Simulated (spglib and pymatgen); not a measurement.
Pr$_{3}$BBr$_{3}$: cubic, a = 11.7478 Å, b = 11.7478 Å, c = 11.7478 Å, α = 90.00°, β = 90.00°, γ = 90.00°.

Give the spacings of the planes (312) and (-2 0 3) and the angle between them.

d(312) = 3.140 Å, d(-2 0 3) = 3.258 Å, angle between normals 90.0°; both lie in the zone [3 -13 2].

Compute d for (102) and (0 -2 3) and their interplanar angle.

d(102) = 5.254 Å, d(0 -2 3) = 3.258 Å, angle between normals 41.9°; both lie in the zone [4 -3 -2].

Give the spacings of the planes (-1 2 0) and (203) and the angle between them.

d(-1 2 0) = 5.254 Å, d(203) = 3.258 Å, angle between normals 104.4°; both lie in the zone [6 3 -4].

The structure is the DFT-relaxed one (GGA, GGA+U or r2SCAN) of Materials Project entry mp-1209395. Analysis: spglib and pymatgen, 0.01 Å.
